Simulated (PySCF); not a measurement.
Gas-phase reaction: ZnI2 + 2 Cl = Zn + 2 ICl

Energies from PySCF, thermal terms from the rigid-rotor harmonic-oscillator model, ideal gas at 1 bar. † marks an energy on the PBE0/def2-TZVP geometry and frequencies; other levels use their own. Open shells (unrestricted): Cl (multiplicity 2); the rest are closed-shell singlets. Spin-orbit splitting is ignored; it lowers the true energy and changes the entropy of Cl. I: scalar-relativistic def2 core potential, no spin-orbit coupling. Zn: all electrons, no relativistic terms.

PBE0/def2-SVP† gives ΔH°(298 K) = 67 kJ.

Task: What do PBE/def2-SVP, r2SCAN/def2-TZVP†, ωB97X-V/def2-TZVP† give?

Result: PBE/def2-SVP: 10 kJ; r2SCAN/def2-TZVP†: 25 kJ; ωB97X-V/def2-TZVP†: 26 kJ. For scale, ΔH°(298 K) is 67 kJ at this level, 4 kJ at ωB97M-V/def2-TZVP†, and runs from -107 to 198 kJ over the 18 levels computed.
